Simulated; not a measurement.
**Collinear magnetic orders of Sr2RuO4**

Wanted: the moments of Sr2RuO4 and the energy of each order that was tried.

Main program and level: unnamed code; PBEsol with U = 1.6 eV on Ru d; plane-wave spin-polarised DFT, collinear, default PAW files, self-consistent single point.

### Step 1. The starting structure

The structure is tetragonal, space group I4/mmm (No. 139). The conventional cell has a = 3.871 Å, b = 3.871 Å, c = 12.702 Å, α = 90.00°, β = 90.00°, γ = 90.00°. Nearest to Sr lie 9 O at 2.42 to 2.75 Å. Nearest to Ru lie 6 O at 1.94 to 2.07 Å. Nearest to O lie 2 Ru at 1.94 Å and 4 Sr at 2.68 Å. O has 1 Ru at 2.07 Å and 5 Sr at 2.42 to 2.75 Å nearest. Farther neighbours and most contacts between anions are not listed.

As a file:

```cif
data_structure
_symmetry_space_group_name_H-M 'P 1'
_symmetry_Int_Tables_number 1
_cell_length_a 6.9157
_cell_length_b 6.9157
_cell_length_c 6.9157
_cell_angle_alpha 147.495
_cell_angle_beta 147.495
_cell_angle_gamma 46.631
_cell_volume 95.17
loop_
_atom_site_label
_atom_site_type_symbol
_atom_site_fract_x
_atom_site_fract_y
_atom_site_fract_z
_atom_site_occupancy
Sr1 Sr 0.35380 0.35380 0.00000 1
Sr2 Sr 0.64620 0.64620 0.00000 1
Ru3 Ru 0.00000 0.00000 0.00000 1
O4 O 0.50000 0.00000 0.50000 1
O5 O 0.00000 0.50000 0.50000 1
O6 O 0.16300 0.16300 0.00000 1
O7 O 0.83700 0.83700 0.00000 1
```

### Step 2. Run 1 (ferro +)

A self-consistent run from these starting moments shows which magnetic state they lead to.

All moments start parallel, the simplest order.

Contents of input.yaml:

```yaml
crystal:
  lattice:
    - [-1.9355, 1.9355, 6.351]
    - [1.9355, -1.9355, 6.351]
    - [1.9355, 1.9355, -6.351]
  atoms:
    - { symbol: Sr, position: [0.3538, 0.3538, 0.0] }
    - { symbol: Sr, position: [0.6462, 0.6462, 0.0] }
    - { symbol: Ru, position: [0.0, 0.0, 0.0], spin: 2.0 }
    - { symbol: O, position: [0.5, 0.0, 0.5] }
    - { symbol: O, position: [0.0, 0.5, 0.5] }
    - { symbol: O, position: [0.163, 0.163, 0.0] }
    - { symbol: O, position: [0.837, 0.837, 0.0] }
magnetization:
  spin_polarized: true
kpoints:
  mp_grid: { grid: [12, 12, 12] }
hamiltonian:
  xc: pbesol
  hubbard:
    sites: [{ species: Ru, l: d, u_eff: 1.6 }]
    projectors: ortho-atomic
scf:
  occupations: { method: fermi_dirac, width: 0.05 }
checkpoint:
  write: ground.run
  compress: false
  write_wavefunctions: false
  write_every: 100000
```

On the command line:

```
$ dft run input.yaml --threads 4 --pin off --max-ram 8192MiB --backend cpu --events-out ev --progress --plain --runs-dir out
```

Numbers of over 12 decimals in the logs are rounded to 6 here.

What it wrote:

```text
basis.fft_grid_basis auto: the FFT boxes are laid along the combinations [[1, 0, 1], [0, 1, 1], [0, 0, 1]] of the cell's own vectors, 3.871, 3.871 and 6.916 Å long. The dense box has 27×27×48 points. Along the cell's own vectors, as sized, it would have 48×48×48, 3.16 times as many. Of the 16 symmetry operations that the crystal satisfies within crystal.symmetry.tolerance (time reversal apart; of a slab, those that k [...]
Engine: dft, aarch64-unknown-linux-gnu
Pseudopotentials: kind: paw
Pseudopotential: Sr, paw, valence charge 10, recommended cutoff 420 eV (normal), Sr.paw
Pseudopotential: Ru, paw, valence charge 16, recommended cutoff 420 eV (normal), Ru.paw
Pseudopotential: O, paw, valence charge 6, recommended cutoff 420 eV (normal), O.paw
Functional definition: PBEsol
  exchange = pbesol_x
  correlation = pbesol_c
Crystal: 7 atoms, lattice volume = 95.167 Å³
Basis set: ecut = 420 eV, 1905 PW (Γ), FFT grids on a1+a3, a2+a3, a3
Bands: 38, of which v1, the nominal top of the filled ones, is band 30 counted from 1 (29 counted from 0)
Symmetry: 16 space group operations
Space group: I4/mmm (ITA 139), of the structure as read, at distance tolerance 4.6e-5 Å
Magnetic group: BNS 139.531 (UNI 1191), of the structure as read, at distance tolerance 4.6e-5 Å
k-points: 163 of 1728
Non-local potential: Sr, projectors of the file, l = 0: 3, l = 1: 2, l = 2: 2
Non-local potential: Ru, projectors of the file, l = 0: 3, l = 1: 2, l = 2: 2, l = 3: 1
Non-local potential: O, projectors of the file, l = 0: 2, l = 1: 2, l = 2: 1
PAW form: soft (Blöchl's): semilocal exchange-correlation on the pseudo side does not see the compensation charge
PAW frozen core: Sr, regenerated for the run's functional, and the local potential with it (the file was generated under x = pbe(κ = 0.804, μ = 0.219515), c = pbe(β = 0.066725))
PAW frozen core: Ru, regenerated for the run's functional, and the local potential with it (the file was generated under x = pbe(κ = 0.804, μ = 0.219515), c = pbe(β = 0.066725))
PAW frozen core: O, regenerated for the run's functional, and the local potential with it (the file was generated under x = pbe(κ = 0.804, μ = 0.219515), c = pbe(β = 0.066725))
PAW one-centre angular grid: Sr, 110 points (default); XC on 64 Gauss nodes
PAW one-centre angular grid: Ru, 590 points (default); XC on 64 Gauss nodes
PAW one-centre angular grid: O, 110 points (default); XC on 64 Gauss nodes
Initial density: superposition of atomic densities (chi_scale 0.1, normalization cell, long waves kept (reshape's long-wave potential 0.26 eV rms))
Starting moments: Σ|m| = 2 μB on 1 of 7 sites
Initial wavefunctions: pseudopotential atomic-orbital guess
Functional: x = pbesol(κ = 0.804, μ = 0.123457), c = pbesol(β = 0.046)
SCF iter   1: F=—  HF=-15059.454346 eV  |F-HF|=—  |Δ(HF+E_count)|=         —  Δρ=1.25e-1 (↑1.25e-1 ↓7.44e-2)  dr2=1.15e2  dr2_m=8.46e-1  M=1.143 μB ∫|m|=1.303 μB  β_m=0.30  ethr=3.10e-3  ⟨swp⟩=9.9  Hψ=66239  notcnv=0  defer=1
preconditioner: auto → Kerker (q_TF=auto, 2.526 Å⁻¹)  [metal: Δε(μ)=0.001 eV  Ē_g=13.687 eV  σ=0.050 eV  W_gap=0.00  n_scr=32 (ndim 8)  ℏωp=26.4 eV  f_vac=0.000  D(μ)=5.39/eV (n_scr^D=50)]
spin=Collinear: Kerker preconditioning applied to the charge; magnetization (m = ρ↑ − ρ↓) channel mixes plain (no charge-response kernel on spin).
SCF iter   2: F=—  HF=-15050.151885 eV  |F-HF|=—  |Δ(HF+E_count)|=    9.30e0  Δρ=4.37e-2 (↑4.37e-2 ↓3.34e-2)  dr2=1.08e1  dr2_m=2.17e-1  M=1.512 μB ∫|m|=1.604 μB  β_m=0.30  ethr=3.10e-3  ⟨swp⟩=3.6  Hψ=30054  notcnv=0  defer=414
SCF iter   3: F=—  HF=-15048.973336 eV  |F-HF|=—  |Δ(HF+E_count)|=    1.18e0  Δρ=2.76e-2 (↑2.76e-2 ↓2.29e-2)  dr2=4.59e0  dr2_m=1.27e-1  M=1.564 μB ∫|m|=1.645 μB  β_m=1.00  ethr=3.10e-3  ⟨swp⟩=3.9  Hψ=22826  notcnv=0  defer=560
SCF iter   4: F=—  HF=-15048.073968 eV  |F-HF|=—  |Δ(HF+E_count)|=   8.99e-1  Δρ=1.27e-2 (↑1.27e-2 ↓1.06e-2)  dr2=8.76e-1  dr2_m=1.04e-2  M=1.666 μB ∫|m|=1.731 μB  β_m=1.00  ethr=3.10e-3  ⟨swp⟩=4.5  Hψ=26528  notcnv=0  defer=609
SCF iter   5: F=—  HF=-15047.900623 eV  |F-HF|=—  |Δ(HF+E_count)|=   1.73e-1  Δρ=8.86e-3 (↑8.86e-3 ↓8.04e-3)  dr2=1.89e-1  dr2_m=2.04e-3  M=1.739 μB ∫|m|=1.787 μB  β_m=1.00  ethr=1.46e-3  ⟨swp⟩=4.0  Hψ=26677  notcnv=0  defer=821
SCF iter   6: F=—  HF=-15047.911805 eV  |F-HF|=—  |Δ(HF+E_count)|=   1.12e-2  Δρ=3.67e-3 (↑3.67e-3 ↓3.20e-3)  dr2=1.49e-1  dr2_m=2.07e-4  M=1.725 μB ∫|m|=1.770 μB  β_m=0.30  ethr=3.15e-4  ⟨swp⟩=3.1  Hψ=18990  notcnv=0  defer=829
SCF iter   7: F=—  HF=-15047.906589 eV  |F-HF|=—  |Δ(HF+E_count)|=   5.22e-3  Δρ=2.70e-3 (↑2.70e-3 ↓2.53e-3)  dr2=6.62e-2  dr2_m=2.67e-4  M=1.740 μB ∫|m|=1.780 μB  β_m=0.30  ethr=2.48e-4  ⟨swp⟩=2.3  Hψ=14170  notcnv=0  defer=820
Mixer restart at iter 7: flushing history
spin-set hold released at iteration 7 (site moments contracting): the magnetisation degrees of freedom join the quasi-Newton model from the next iteration; the mixer history was flushed
SCF iter   8: F=—  HF=-15047.909762 eV  |F-HF|=—  |Δ(HF+E_count)|=   3.17e-3  Δρ=1.86e-3 (↑1.82e-3 ↓1.86e-3)  dr2=4.20e-2  dr2_m=3.42e-4  M=1.750 μB ∫|m|=1.787 μB  β_m=0.65  ethr=1.10e-4  ⟨swp⟩=1.5  Hψ=13606  notcnv=0  defer=814
SCF iter   9: F=—  HF=-15047.912063 eV  |F-HF|=—  |Δ(HF+E_count)|=   2.30e-3  Δρ=9.74e-4 (↑9.74e-4 ↓6.94e-4)  dr2=9.35e-3  dr2_m=1.87e-4  M=1.775 μB ∫|m|=1.805 μB  β_m=0.82  ethr=6.99e-5  ⟨swp⟩=2.3  Hψ=15897  notcnv=0  defer=813
[...]
SCF 1 converged in 17 iterations: F = -15047.910322 eV  dr2 = 2.48e-9
  greatest PAW one-centre occupation: 0.999 electrons in one spin orbital (limit 2), on the Ru atom at site 2 (counted from 0), in its partial waves of l = 0
Symmetry: 4 space group operations
k-points: 476 of 1728
Initial density: read from a saved state, or passed on in memory by an earlier SCF of this step, an earlier step, the calling program or the single point that the run made first
Starting moments: Σ|m| = 2 μB on 1 of 7 sites; this step starts from the density that it was given
[...]
preconditioner: auto → Kerker (q_TF=auto, 2.526 Å⁻¹)  [metal: Δε(μ)=0.001 eV  Ē_g=13.582 eV  σ=0.050 eV  W_gap=0.00  n_scr=32 (ndim 8)  ℏωp=26.4 eV  f_vac=0.015  D(μ)=1.99/eV (n_scr^D=10)]
spin=Collinear: Kerker preconditioning applied to the charge; magnetization (m = ρ↑ − ρ↓) channel mixes plain (no charge-response kernel on spin).
[...]
SCF iter   8: F=—  HF=-15047.609957 eV  |F-HF|=—  |Δ(HF+E_count)|=   3.24e-6  Δρ=1.77e-5 (↑1.20e-5 ↓1.77e-5)  dr2=6.95e-7  dr2_m=4.46e-8  M=1.643 μB ∫|m|=1.672 μB  β_m=0.88  ethr=3.00e-8  ⟨swp⟩=1.0  Hψ=93353  notcnv=0
SCF iter   9: F=—  HF=-15047.609957 eV  |F-HF|=—  |Δ(HF+E_count)|=   1.74e-8  Δρ=3.77e-6 (↑3.50e-6 ↓3.77e-6)  dr2=5.39e-8  dr2_m=2.02e-9  M=1.642 μB ∫|m|=1.671 μB  β_m=0.88  ethr=1.67e-10  ⟨swp⟩=2.0  Hψ=99592  notcnv=0
Mixer restart at iter 9: flushing history
SCF iter  10: F=—  HF=-15047.610087 eV  |F-HF|=—  |Δ(HF+E_count)|=         —  Δρ=1.39e-5 (↑1.19e-5 ↓1.39e-5)  dr2=5.98e-7  dr2_m=5.44e-9  M=1.643 μB ∫|m|=1.671 μB  β_m=0.88  ethr=8.99e-11  ⟨swp⟩=3.0  Hψ=77700  notcnv=0
SCF iter  11: F=—  HF=-15047.840125 eV  |F-HF|=—  |Δ(HF+E_count)|=   2.30e-1  Δρ=8.19e-3 (↑7.06e-4 ↓8.19e-3)  dr2=2.09e-2  dr2_m=1.55e-2  M=1.680 μB ∫|m|=1.707 μB  β_m=0.07  ethr=8.99e-11  ⟨swp⟩=1.0  Hψ=150609  notcnv=0
SCF iter  12: F=—  HF=-15047.845490 eV  |F-HF|=—  |Δ(HF+E_count)|=   5.37e-3  Δρ=7.93e-3 (↑7.51e-4 ↓7.93e-3)  dr2=1.91e-2  dr2_m=1.48e-2  M=1.684 μB ∫|m|=1.711 μB  β_m=0.06  ethr=8.99e-11  ⟨swp⟩=1.5  Hψ=157177  notcnv=0
SCF iter  13: F=—  HF=-15047.847929 eV  |F-HF|=—  |Δ(HF+E_count)|=   2.44e-3  Δρ=7.06e-3 (↑7.52e-4 ↓7.06e-3)  dr2=1.54e-2  dr2_m=1.20e-2  M=1.692 μB ∫|m|=1.719 μB  β_m=0.08  ethr=8.99e-11  ⟨swp⟩=1.0  Hψ=162444  notcnv=0
SCF iter  14: F=—  HF=-15047.854835 eV  |F-HF|=—  |Δ(HF+E_count)|=   6.91e-3  Δρ=5.40e-3 (↑1.02e-3 ↓5.40e-3)  dr2=7.75e-3  dr2_m=7.81e-3  M=1.710 μB ∫|m|=1.737 μB  β_m=0.22  ethr=8.99e-11  ⟨swp⟩=1.0  Hψ=178312  notcnv=0
SCF iter  15: F=—  HF=-15047.875430 eV  |F-HF|=—  |Δ(HF+E_count)|=   2.06e-2  Δρ=3.50e-3 (↑7.44e-4 ↓3.50e-3)  dr2=3.38e-3  dr2_m=3.23e-3  M=1.750 μB ∫|m|=1.777 μB  β_m=0.39  ethr=8.99e-11  ⟨swp⟩=1.0  Hψ=181974  notcnv=0
SCF iter  16: F=—  HF=-15047.904157 eV  |F-HF|=—  |Δ(HF+E_count)|=   2.87e-2  Δρ=1.83e-3 (↑2.86e-4 ↓1.83e-3)  dr2=1.18e-3  dr2_m=8.71e-4  M=1.805 μB ∫|m|=1.833 μB  β_m=0.80  ethr=8.99e-11  ⟨swp⟩=1.0  Hψ=197365  notcnv=0
SCF converged after 17 iterations
Magnetization: 1.8271 μB (30.9135 up, 29.0865 down)
Absolute magnetization: 1.8584 μB (∫|ρ↑−ρ↓|, with the PAW one-centre terms)
Spin contamination: 0.0051 ħ² per cell (⟨S²⟩ above its minimum at these occupations)
Per-site moments (μB) at R_I (Å): [(0.00348417, 0.999711), (0.00348417, 0.999711), (0.932301, 0.79839375), (0.193710, 0.79839375), (0.193710, 0.79839375), (0.034313, 0.854050725), (0.034313, 0.854051)]
Free energy (F): -15047.910322 eV
Harris-Foulkes:  -15047.910322 eV  (|F-HF|=1.46e-9)
Internal energy: -15047.891160 eV  (E = F + TS)
E sigma→0 (E₀):  -15047.900741 eV
Entropy (-TS):   -0.019161 eV (-2.737 meV/atom)
Fermi energy:    11.111069 eV
--- Per-component energies (eV) ---
  E_band       = -310.218170
  E_kinetic    = 1702.501098
  E_local      = -4962.897770  (includes V_loc(G=0)·N_el)
  E_nonlocal   = 945.751399
  E_hartree    = 1695.345403
  E_xc         = -825.385610
  E_vxc        = -937.370199  (∫ρ·V_xc dr)
  E_hubbard    = 1.409875  (on-site DFT+U / exact-exchange correction)
  E_vhub       = -2.312967  (the Hubbard potential's part of the band-sum identity)
  E_paw        = -9296.705906  (= ΣΔE_a)
  E_vpaw       = -446.588161  (= ΣTr[D̂ρ^β])
  E_aug_tail   = 0.009430  (compensation charges beyond the density's cutoff)
  E_ewald      = -4308.582222
  E_core_change = 0.663142  (= ΣΔE_core)
  E_smearing   = -0.019161  (= −TS)
  E_closure    = 0.000000  (closes the sum)
  Σ components = -15047.910322   (vs F -15047.910322, Δ=0.00e0)
Occupation matrices written to <dir>
```

It took 2.6 min on 4 threads of Arm Neoverse V2, shared host; peak memory 2.6 GiB; 10 min of CPU time.

Site moment by atom:

| atom | site moment (μB) |
| --- | --- |
| Sr1 | 0.003 |
| Sr2 | 0.003 |
| Ru3 | 0.932 |
| O4 | 0.194 |
| O5 | 0.194 |
| O6 | 0.034 |
| O7 | 0.034 |

The run ends ferromagnetic, with moments up to 0.932 μB.

### Step 3. Run 2 (antiferro q=(0,0,1/2) +−)

Wavevectors q are in fractions of the reciprocal vectors of the first cell as typed.

Now an order with opposed moments, at the same cutoff and smearing.

To compare like with like, the orbital state of the lowest run so far is carried over.

The cell is doubled to 14 atoms to hold this order.

Contents of input.yaml:

```yaml
crystal:
  lattice:
    - [-1.9355, 1.9355, 6.351]
    - [1.9355, -1.9355, 6.351]
    - [3.871, 3.871, -12.702]
  atoms:
    - { symbol: Sr, position: [0.3538, 0.3538, 0.0] }
    - { symbol: Sr, position: [0.3538, 0.3538, 0.5] }
    - { symbol: Sr, position: [0.6462, 0.6462, 0.0] }
    - { symbol: Sr, position: [0.6462, 0.6462, 0.5] }
    - { symbol: Ru, position: [0.0, 0.0, 0.0], spin: 2.0 }
    - { symbol: Ru, position: [0.0, 0.0, 0.5], spin: -2.0 }
    - { symbol: O, position: [0.5, 0.0, 0.25] }
    - { symbol: O, position: [0.5, 0.0, 0.75] }
    - { symbol: O, position: [0.0, 0.5, 0.25] }
    - { symbol: O, position: [0.0, 0.5, 0.75] }
    - { symbol: O, position: [0.163, 0.163, 0.0] }
    - { symbol: O, position: [0.163, 0.163, 0.5] }
    - { symbol: O, position: [0.837, 0.837, 0.0] }
    - { symbol: O, position: [0.837, 0.837, 0.5] }
magnetization:
  spin_polarized: true
kpoints:
  mp_grid: { grid: [12, 12, 6] }
hamiltonian:
  xc: pbesol
  hubbard:
    occupation_matrices:
      a2_more:
        matrix:
          - [0.4598, 0.0, 0.0, 0.0, 0.0]
          - [0.0, 0.9822, 0.0, 0.0, 0.0]
          - [0.0, 0.0, 0.9822, 0.0, 0.0]
          - [0.0, 0.0, 0.0, 0.4079, 0.0]
          - [0.0, 0.0, 0.0, 0.0, 0.9598]
      a2_less:
        matrix:
          - [0.4247, 0.0, 0.0, 0.0, 0.0]
          - [0.0, 0.6213, 0.0, 0.0, 0.0]
          - [0.0, 0.0, 0.6213, 0.0, 0.0]
          - [0.0, 0.0, 0.0, 0.3915, 0.0]
          - [0.0, 0.0, 0.0, 0.0, 0.5653]
    sites:
      - { site: 4, l: d, u_eff: 1.6, starting_ns: [{ spin: up, occupation_matrix: a2_more }, { spin: down, occupation_matrix: a2_less }] }
      - { site: 5, l: d, u_eff: 1.6, starting_ns: [{ spin: up, occupation_matrix: a2_less }, { spin: down, occupation_matrix: a2_more }] }
    projectors: ortho-atomic
scf:
  occupations: { method: fermi_dirac, width: 0.05 }
  lower_state_search: "off"
checkpoint:
  write: ground.run
  compress: false
  write_wavefunctions: false
  write_every: 100000
```

What it wrote:

```text
[...]
Crystal: 14 atoms, lattice volume = 190.335 Å³
Basis set: ecut = 420 eV, 3743 PW (Γ), FFT grids on a1+a2+a3, a2, −a1+a2
Bands: 76, of which v1, the nominal top of the filled ones, is band 60 counted from 1 (59 counted from 0)
Symmetry: 8 space group operations
[...]
k-points: 154 of 864
[...]
Starting moments: Σ|m| = 4 μB on 2 of 14 sites
Starting magnetic order: antiferromagnet; a translation exchanges its spin sublattices: spin-degenerate at every k-point
[...]
SCF iter   1: F=—  HF=-30119.420172 eV  |F-HF|=—  |Δ(HF+E_count)|=         —  Δρ=9.86e-2 (↑9.86e-2 ↓9.86e-2)  dr2=2.03e2  dr2_m=1.72e0  M=0.000 μB ∫|m|=2.412 μB  β_m=0.30  ethr=3.10e-3  ⟨swp⟩=10.9  Hψ=63899  notcnv=0  defer=110
[...]
SCF iter  23: F=-30095.765209 eV  HF=-30095.765209 eV  |F-HF|=2.91e-9  |Δ(HF+E_count)|=   5.72e-8  Δρ=9.84e-7 (↑9.84e-7 ↓9.84e-7)  dr2=4.76e-9  dr2_m=6.30e-10  M=0.000 μB ∫|m|=1.743 μB  ethr=9.64e-12  ⟨swp⟩=1.0  Hψ=41023  notcnv=0
SCF 1 converged in 23 iterations: F = -30095.765209 eV  dr2 = 4.76e-9
[...]
SCF converged after 23 iterations
Magnetization: 0.0000 μB (60.0000 up, 60.0000 down)
Absolute magnetization: 1.7441 μB (∫|ρ↑−ρ↓|, with the PAW one-centre terms)
[...]
Per-site moments (μB) at R_I (Å): [(-0.000314797, 0.999711), (0.000314797, 0.99971091), (-0.000314797, 0.999711), (0.000314797, 0.999711), (0.533038, 0.798394), (-0.533038, 0.79839375), (-1.1521251168681867e-17, 0.79839375), (9.936015142393013e-18, 0.798394), (1.1726190603867068e-17, 0.79839375), (-1.575256536432769e-17, 0.798394), (0.018309, 0.854050725), (-0.018309, 0.854051), (0.018309, 0.854051), (-0.018309, 0.854051)]
Free energy (F): -30095.765209 eV
[...]
Internal energy: -30095.708203 eV  (E = F + TS)
E sigma→0 (E₀):  -30095.736706 eV
Entropy (-TS):   -0.057007 eV (-4.072 meV/atom)
Fermi energy:    11.233428 eV
[...]
--- Specified on-site occupations, and those of the state reported ---
  electrons in the specified blocks: 12.8320 specified, 12.8930 found
  site 4 (l=d) ↓: largest change of an orbital's occupation 0.1545; electrons 2.6241 specified, 2.8749 found; spectral distance 0.2106
  site 5 (l=d) ↑: largest change of an orbital's occupation 0.1545; electrons 2.6241 specified, 2.8749 found; spectral distance 0.2106
[...]
Occupation matrices written to <dir>
```

Wall time 75 s (4 threads); peak memory 3 GiB.

[end of part 1 of 2]

[Logs and program files are shortened in this print: banners, set-up blocks, solver, clock and traceback lines can be left out without a mark of their own.]

[Logs are printed without paths, hosts, clocks, repeated set-up lines and the standing remarks that a program may print on its own settings, such as how far it seeks lower states.]

[Hosts, paths, dates, database ids (printed as entryN), source tags and the programs' standing remarks are cut or masked in the printed files.]

[Where a cell is said to come from a database of computed structures, the database is the Materials Project.]
